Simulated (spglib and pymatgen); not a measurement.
Space group C2 (No. 5); a = 12.1411 Å, b = 8.9177 Å, c = 9.1199 Å, α = γ = 90.00°, β = 114.47°

| atom | site | symmetry | x | y | z |
|---|---|---|---|---|---|
| Mo | 4c | 1 | 0.1215 | 0.2383 | 0.2932 |
| Mo | 4c | 1 | 0.3730 | 0.2584 | 0.2058 |
| P | 4c | 1 | 0.3923 | 0.9355 | 0.0345 |
| P | 4c | 1 | 0.3930 | 0.0643 | 0.5399 |
| P | 2b | 2 | 0.5000 | 0.5381 | 0.5000 |
| P | 2a | 2 | 0.0000 | 0.9610 | 0.0000 |
| O | 4c | 1 | 0.0916 | 0.1419 | 0.4662 |
| O | 4c | 1 | 0.1819 | 0.3408 | 0.1219 |
| O | 4c | 1 | 0.0497 | 0.6666 | 0.3159 |
| O | 4c | 1 | 0.0501 | 0.3322 | 0.8201 |
| O | 4c | 1 | 0.3104 | 0.1523 | 0.3847 |
| O | 4c | 1 | 0.0703 | 0.0633 | 0.1485 |
| O | 4c | 1 | 0.4267 | 0.4490 | 0.3503 |
| O | 4c | 1 | 0.1756 | 0.4321 | 0.4314 |
| O | 4c | 1 | 0.4061 | 0.3662 | 0.0275 |
| O | 2b | 2 | 0.5000 | 0.9924 | 0.5000 |
| O | 4c | 1 | 0.3176 | 0.0608 | 0.0557 |
| O | 2a | 2 | 0.0000 | 0.5099 | 0.0000 |

Primitive lattice vectors (Å):
```
 6.0705  -4.4589   0.0000
 6.0705   4.4589   0.0000
-3.7770   0.0000   8.3010
```

Q: Compute the reciprocal basis b1, b2, b3 (a_i·b_j = 2π δ_ij).

A: rows in 1/Å:
```
 0.5175  -0.7046   0.2355
 0.5175   0.7046   0.2355
 0.0000   0.0000   0.7569
```

Zone volume 0.5520 Å⁻³.

Q: How many irreducible k-points remain of a Γ-centred 6×6×4 mesh, with time reversal?

A: 47 of 144.

Coordinates from mp-32108 of the Materials Project (computed, not measured). By spglib and pymatgen, symprec 0.01 Å.
